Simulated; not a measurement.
C2H3BF2O, SMILES FB1OC[C@H]1F.

The structure is a stationary point at B3LYP-D3(BJ)/def2-SVP. The structure was generated by enumeration; whether it is a known compound was not checked.

Two levels are set side by side: PBE/def2-SVPD and PBE0/def2-SVPD. Energy differences of separate SCF runs at the same geometry; the states with an electron removed or added have multiplicity 2 and 2. Differences are taken from unrounded values.

```csv
quantity,PBE0
vertical ionisation energy (eV),11.39
vertical singlet–triplet gap (eV),6.04
```

Q: What does PBE give, and how far is it from PBE0? (The exact figures need the calculation; the answer reports its results.)

A: 
| quantity | PBE | PBE minus PBE0 |
|---|---|---|
| vertical ionisation energy (eV) | 10.86 | -0.53 |
| vertical singlet–triplet gap (eV) | 5.57 | -0.47 |
